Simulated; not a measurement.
Someone proposes this structure and relaxes it. [Al(Me)2(OSiH3)]+ (intended: bonds 2 Al–C, 1 Al–O, 6 C–H, 3 H–Si, 1 O–Si), every atom displaced at random, sigma 0.20 A.

```xyz
14

Al     0.2525     0.2104     0.3223
C      1.7880     1.7276    -0.0512
H      2.1515     1.0316    -0.2025
H      1.6491     2.7344     0.1715
H      1.2326     1.9162    -1.3761
C     -0.8605     0.8518     1.7082
H     -1.8645    -0.2083     1.8698
H     -1.5684     1.5564     1.7710
H     -0.3624     0.8057     2.8121
O     -0.5155    -0.6797    -0.5030
Si    -0.4957    -2.4544    -1.4320
H     -1.6385    -2.8700    -1.0539
H      0.7348    -3.0310    -1.2018
H     -0.5031    -1.5909    -2.8344
```
Charge +1, spin multiplicity 2.

Q: What does the optimisation end at, by PBE0/def2-TZVP, unrestricted as run?

A: After 21 energy evaluations the energy has fallen by 997.6 kJ/mol and the intended bonds are there. Against the start: Newly counted as bonds: C2–H5 (1.45 → 1.09 Å), C6–H7 (1.47 → 1.09 Å). The end point (C1): very flat minimum (lowest mode 2i cm⁻¹; its symmetry is not resolved).

Final geometry:
```xyz
14

Al    -0.0366     0.2860     0.3043
C      1.4452     1.6855    -0.1522
H      2.3154     1.0322    -0.0555
H      1.3982     2.5154     0.5448
H      1.1346     1.9036    -1.1767
C     -0.9295     0.9560     1.9479
H     -1.6575     0.1604     2.1375
H     -1.4010     1.9117     1.7206
H     -0.1882     1.0458     2.7411
O     -0.2258    -1.0229    -0.6570
Si    -0.4230    -2.3566    -1.6448
H     -1.6677    -3.0334    -1.2173
H      0.7610    -3.2224    -1.4577
H     -0.5251    -1.8616    -3.0350
```

At the end point <S²> = 0.76. Bonds are judged by distance (1.2 times the sum of covalent radii, 1.32 for bridging hydrogen, 1.5 where pieces are held stiffly; atoms across a flat four-ring of two O, N, S or halogen bridges, and doubly bridged s-block atoms, are not joined).
